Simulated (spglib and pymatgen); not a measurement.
Simulated powder pattern, Co Kα, λ = 1.79026 Å (kinematic, ideal powder, no thermal factors, no anomalous dispersion; the 14 strongest lines at most, above 1 %, up to 2θ = 90°):

```json
[
 {"2θ (°)": "52.84", "I/Imax (%)": "51"},
 {"2θ (°)": "53.01", "I/Imax (%)": "100"},
 {"2θ (°)": "77.99", "I/Imax (%)": "15"},
 {"2θ (°)": "78.56", "I/Imax (%)": "7.4"}
]
```

Problem. Pick the candidate that matches the pattern.
A. FeGe, P6/mmm (No. 191), a = b = 4.9976 Å, c = 4.1158 Å, α = β = 90.00°, γ = 120.00°
B. Fe3Co, P4/mmm (No. 123), a = b = 4.0236 Å, c = 2.8277 Å, α = β = γ = 90.00°
C. FeGe2, I4/mcm (No. 140), a = b = 5.9191 Å, c = 4.9028 Å, α = β = γ = 90.00°
D. Fe2Si, P-3m1 (No. 164), a = b = 3.8999 Å, c = 4.8174 Å, α = β = 90.00°, γ = 120.00°

Solution. B, Fe3Co, P4/mmm (No. 123), a = b = 4.0236 Å, c = 2.8277 Å, α = β = γ = 90.00°

Other candidates: FeGe, DFT-relaxed, Materials Project mp-22478; FeGe2, DFT-relaxed, Materials Project mp-21117; Fe2Si, DFT-relaxed, Materials Project mp-22787.

The structure is the DFT-relaxed one (GGA, GGA+U or r2SCAN) of Materials Project entry mp-601820. Worked out with spglib and pymatgen to 0.01 Å.
